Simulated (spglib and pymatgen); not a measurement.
**Cs$_{3}$P$_{7}$: one structure**

Space group P4₁ (No. 76); a = b = 9.1617 Å, c = 16.8481 Å, α = β = γ = 90.00°

```csv
atom,site,symmetry,x,y,z
Cs,4a,1,0.7429,0.3787,0.0003
Cs,4a,1,0.2662,0.4139,0.0876
Cs,4a,1,0.1698,0.0193,0.2480
P,4a,1,0.2110,0.3971,0.3106
P,4a,1,0.0924,0.5577,0.6945
P,4a,1,0.5204,0.1051,0.1404
P,4a,1,0.3545,0.0234,0.0585
P,4a,1,0.2055,0.6224,0.2822
P,4a,1,0.3474,0.0039,0.4551
P,4a,1,0.7066,0.0066,0.0880
```

Which reflections appear in the electron diffraction pattern down [100]?

one of each Friedel pair, out to 0.28 1/Å (kinematic intensities, thin crystal, no double diffraction; above 0.5 % of the strongest):

| hkl | g (1/Å) | d (Å) | I (%) |
|---|---|---|---|
| 011 | 0.124 | 8.049 | 3.7 |
| 0 1 -1 | 0.124 | 8.049 | 3.7 |
| 012 | 0.161 | 6.201 | 11 |
| 0 1 -2 | 0.161 | 6.201 | 11 |
| 013 | 0.209 | 4.788 | 7.7 |
| 0 1 -3 | 0.209 | 4.788 | 7.7 |
| 021 | 0.226 | 4.420 | 33 |
| 0 2 -1 | 0.226 | 4.420 | 33 |
| 004 | 0.237 | 4.212 | 100 |
| 022 | 0.248 | 4.024 | 16 |
| 0 2 -2 | 0.248 | 4.024 | 16 |
| 014 | 0.261 | 3.827 | 13 |
| 0 1 -4 | 0.261 | 3.827 | 13 |
| 023 | 0.282 | 3.550 | 53 |
| 0 2 -3 | 0.282 | 3.550 | 53 |

Coordinates from mp-541113 of the Materials Project (computed, not measured). (spglib and pymatgen; tolerance 0.01 Å.)
